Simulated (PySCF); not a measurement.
Gas-phase reaction: 3 Sn(CH3)4 ⇌ 3 SnH4 + 4 C3H4 (cyclic) + 4 H2. Level: ωB97M-V/def2-TZVP†; standard pressure 1 bar.

Energies from PySCF, thermal terms from the rigid-rotor harmonic-oscillator model, ideal gas at 1 bar. † marks an energy on the PBE0/def2-TZVP geometry and frequencies. All species are closed-shell singlets. Sn: scalar-relativistic def2 core potential, no spin-orbit coupling. The harmonic model lacks anharmonicity and excited electronic states, which grow with temperature; levels with a mode under 35 cm⁻¹ are left out. Internal rotation in Sn(CH3)4 is treated as a harmonic vibration of one conformer, which makes the entropy rough.

| T (K) | 1000/T (1/K) | log10 K |
|---|---|---|
| 1200 | 0.8333 | -21.84 |
| 1400 | 0.7143 | -11.93 |
| 1600 | 0.6250 | -4.56 |
| 1800 | 0.5556 | 1.12 |
| 2000 | 0.5000 | ? |
| 2500 | 0.4000 | 13.55 |

Q: Fit log10 K = a + b·(1000/T) to the five rows, get the mean ΔH° and ΔS°, and predict log10 K at 2000 K.

A: Means: 1000/T = 0.6256, log10 K = -4.732. Sums of products about the means: Sxy = -8.72596, Sxx = 0.106803, so b = Sxy/Sxx = -81.70 and a = -4.732 − (-81.70)×0.6256 = 46.38.
ΔH° = −R ln 10 × 1000 K × b = −19.145 × (-81.70) = 1564 kJ; ΔS° = R ln 10 × a = 888 J/K. The run's own values go from 1600 kJ and 915 J/K at 1200 K to 1494 kJ and 857 J/K at 2500 K.
Prediction at 2000 K: 46.38 + (-81.70)×0.5000 = 5.53. The computed value is 5.62, 0.09 from the line.
For scale, ΔH°(298 K) is 1624 kJ at this level, 1642 kJ at ωB97X-V/def2-TZVP†, and runs from 1020 to 1727 kJ over the 16 levels computed.
